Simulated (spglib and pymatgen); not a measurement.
# CeZnNi: one structure

An unreduced description of a crystal follows.

```yaml
crystal:
  lattice:
    - [-7.00832, 0.00000, 0.00000]
    - [10.51248, -6.06938, 0.00000]
    - [10.51248, -6.06938, 3.82182]
  atoms:
    - { symbol: Ce, position: [0.23396, 0.25399, 0.15292] }
    - { symbol: Ce, position: [0.23396, 0.67109, 0.15292] }
    - { symbol: Ce, position: [0.48526, 0.08819, 0.15292] }
    - { symbol: Ni, position: [0.65106, 0.67109, 0.15292] }
    - { symbol: Ni, position: [0.65106, 0.50443, 0.65292] }
    - { symbol: Ni, position: [0.65106, 0.83776, 0.65292] }
    - { symbol: Zn, position: [0.88378, 0.40381, 0.65292] }
    - { symbol: Zn, position: [0.88378, 0.17109, 0.65292] }
    - { symbol: Zn, position: [0.18562, 0.93837, 0.65292] }
```

Find the space group, the conventional cell and the occupied Wyckoff positions.

Hexagonal, point group -6m2, Pearson symbol hP9; the primitive cell holds 9 atoms. Sites, in one of the equivalent choices of origin:

Space group P-62m (No. 189); a = b = 7.0083 Å, c = 3.8218 Å, α = β = 90.00°, γ = 120.00°

```json
[
 {"atom": "Ce", "site": "3g", "symmetry": "m2m", "x": "0.5829", "y": "0.5829", "z": "0.5000"},
 {"atom": "Zn", "site": "3f", "symmetry": "m2m", "x": "0.2327", "y": "0.2327", "z": "0.0000"},
 {"atom": "Ni", "site": "2c", "symmetry": "-6..", "x": "0.3333", "y": "0.6667", "z": "0.0000"},
 {"atom": "Ni", "site": "1b", "symmetry": "-62m", "x": "0.0000", "y": "0.0000", "z": "0.5000"}
]
```

Structure: Materials Project mp-1079342, relaxed with DFT. Analysis: spglib and pymatgen, 0.01 Å.
